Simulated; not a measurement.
## Identify the compound from its spectrum

Method: PBE, independent particles, with spin-orbit coupling, line width 0.1 eV (Gaussian); metals get a typed carrier damping. The response is along the first axis of the cell.

E (eV), Im ε and a bar:
```
     0.00       0.00 
     0.25       0.00 
     0.50       0.00 
     0.75       0.00 
     1.00       0.00 
     1.25       0.00 
     1.50       0.04 
     1.75       0.63 ##
     2.00       3.85 #############
     2.25       4.59 ###############
     2.50       7.21 ########################
     2.75       9.12 ##############################
     3.00       4.95 ################
     3.25       4.88 ################
     3.50       4.24 ##############
     3.75       5.20 #################
     4.00       7.65 #########################
     4.25       7.97 ##########################
     4.50       6.49 #####################
     4.75       6.96 #######################
     5.00       6.69 ######################
     5.25       5.03 #################
     5.50       5.13 #################
     5.75       5.20 #################
     6.00       4.83 ################
     6.25       5.70 ###################
     6.50       6.91 #######################
     6.75       4.22 ##############
     7.00       3.38 ###########
     7.25       2.69 #########
     7.50       3.11 ##########
     7.75       3.52 ############
     8.00       2.22 #######
     8.25       2.02 #######
     8.50       1.71 ######
     8.75       1.23 ####
     9.00       0.96 ###
     9.25       0.93 ###
     9.50       0.83 ###
     9.75       1.02 ###
    10.00       1.03 ###
    10.25       0.93 ###
    10.50       0.86 ###
    10.75       0.74 ##
    11.00       0.66 ##
    11.25       0.64 ##
    11.50       0.59 ##
    11.75       0.49 ##
    12.00       0.47 ##
    12.25       0.41 #
    12.50       0.41 #
    12.75       0.39 #
    13.00       0.38 #
    13.25       0.38 #
    13.50       0.42 #
    13.75       0.40 #
    14.00       0.32 #
    14.25       0.22 #
    14.50       0.16 #
    14.75       0.15 
    15.00       0.15
```

All candidates were run at this level. Which one is shown?
A. Sr2PH (R-3m)
B. InP (F-43m)
C. BaZnPF (P4/nmm)
D. ZnH2S2 (P-3m1)

A. Sr2PH (R-3m): least direct gap 1.42 eV, ε∞ = 6.82 along the first axis, strongest peak along the first axis at 2.67 eV. The others: InP (F-43m), least direct gap 0.69 eV, ε∞ = 11.40 along the first axis, strongest peak along the first axis at 4.30 eV; ZnH2S2 (P-3m1), least direct gap 2.63 eV, ε∞ = 5.16 along the first axis, strongest peak along the first axis at 5.14 eV; BaZnPF (P4/nmm), least direct gap 0.41 eV, ε∞ = 8.85 along the first axis, strongest peak along the first axis at 3.27 eV.

Note: cells built here by substitution need not match a known phase.

Measured cost of this study's runs, whether or not they are used above (cutoff 420 eV), on shared hosts:

| run | level | formula | atoms | k-mesh | dense mesh | hardware | wall time |
| --- | --- | --- | --- | --- | --- | --- | --- |
| SCF and bands | PBE | Sr2PH | 4 | 6×6×6 | – | 2 threads of Arm Neoverse V1 | 5.2 s |
| SCF and optical response | PBE, spin-orbit | Sr2PH | 4 | 6×6×6 | 8×8×8 | 2 threads of Arm Neoverse V1 | 10 min |
| SCF and bands | PBE | InP | 2 | 7×7×7 | – | 4 threads of Arm Neoverse V1 | 1.1 s |
| SCF and optical response | PBE, spin-orbit | InP | 2 | 7×7×7 | 8×8×8 | 4 threads of Arm Neoverse V1 | 38 s |
| cell relaxation | PBE | ZnH2S2 | 5 | 7×7×5 | – | 2 threads of Arm Neoverse V1 | 18 s |
| SCF and bands | PBE | ZnH2S2 | 5 | 7×7×4 | – | 2 threads of Arm Neoverse V1 | 3.6 s |
| SCF and optical response | PBE, spin-orbit | ZnH2S2 | 5 | 7×7×4 | 7×7×4 | 2 threads of Arm Neoverse V1 | 9.7 min |
| SCF and bands | PBE | BaZnPF | 8 | 6×6×3 | – | 4 threads of AMD EPYC 9R14 (Zen 4) | 10 s |
| SCF and optical response | PBE, spin-orbit | BaZnPF | 8 | 6×6×3 | 6×6×4 | 4 threads of AMD EPYC 9R14 (Zen 4) | 11 min |

[Logs are printed without paths, hosts, clocks, repeated set-up lines and the standing remarks that a program may print on its own settings, such as how far it seeks lower states.]
